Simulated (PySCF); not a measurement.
Gas-phase reaction: (CH3)2SiH2 = ethylsilane

Method: PySCF energies (xtb for GFN2) plus ideal-gas RRHO corrections (1 bar). † marks an energy on the PBE0/def2-TZVP geometry and frequencies; other levels use their own. MP2 freezes the core. 6-31G* has spherical d functions here. All species are closed-shell singlets. B3LYP is the form with VWN-RPA correlation. MP2 isn't extrapolated to the basis-set limit; its ΔH°(298 K) is 40.1 kJ in def2-SVP and 52.6 kJ in def2-TZVPP. The harmonic model lacks anharmonicity and excited electronic states, which grow with temperature; levels with a mode under 35 cm⁻¹ are left out. Internal rotation in (CH3)2SiH2, ethylsilane is treated as a harmonic vibration of one conformer, which makes the entropy rough.

ΔH° and ΔS° at 298 K: B3LYP/6-31G* 43 kJ, 0 J/K; B3LYP/def2-TZVP† 51 kJ, 1 J/K; GFN2-xTB -17 kJ, -3 J/K; MP2/def2-SVP† 40 kJ, 1 J/K; MP2/def2-TZVPP† 53 kJ, 1 J/K.

Q: With the heat capacities included, give log10 K (1 bar) at 600, 1000, 1600, 2000, 2500 K from B3LYP/6-31G*, B3LYP/def2-TZVP†, GFN2-xTB, MP2/def2-SVP†, MP2/def2-TZVPP†.

A: 
```
T (K)  B3LYP/6-31G*  B3LYP/def2-TZVP†  GFN2-xTB  MP2/def2-SVP†  MP2/def2-TZVPP†
-----  ------------  ----------------  --------  -------------  ---------------
600            -3.8              -4.4       1.3           -3.5             -4.6
1000           -2.3              -2.7       0.6           -2.2             -2.8
1600           -1.5              -1.8       0.3           -1.4             -1.8
2000           -1.3              -1.4       0.2           -1.2             -1.5
2500           -1.0              -1.2       0.1           -1.0             -1.2
```
